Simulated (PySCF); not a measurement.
Gas-phase reaction: GeHCl + 3 HCl = GeCl4 + 4 H

Computed with PySCF and rigid-rotor harmonic-oscillator thermochemistry at 1 bar. † marks an energy on the PBE0/def2-TZVP geometry and frequencies; other levels use their own. CCSD(T) freezes the core. 6-31G* has spherical d functions here. Open shells (unrestricted): H (multiplicity 2); the rest are closed-shell singlets. B3LYP is the form with VWN-RPA correlation. Ge: all electrons, no relativistic terms. GeHCl: computed as isolated molecules; such fragments, hydroxides, amides, oligomers or adducts are transient or little studied in the gas. CCSD(T) isn't extrapolated to the basis-set limit.

ωB97M-V/def2-TZVP† gives ΔH°(298 K) = 577 kJ.

**Question.** What do HF/6-31G*, B3LYP/def2-TZVP†, CCSD(T)/def2-TZVPP† give?

**Answer.** HF/6-31G*: 381 kJ; B3LYP/def2-TZVP†: 631 kJ; CCSD(T)/def2-TZVPP†: 580 kJ. For scale, ΔH°(298 K) is 577 kJ at this level, 558 kJ at ωB97X-V/def2-TZVP†, and runs from 381 to 766 kJ over the 20 levels computed.
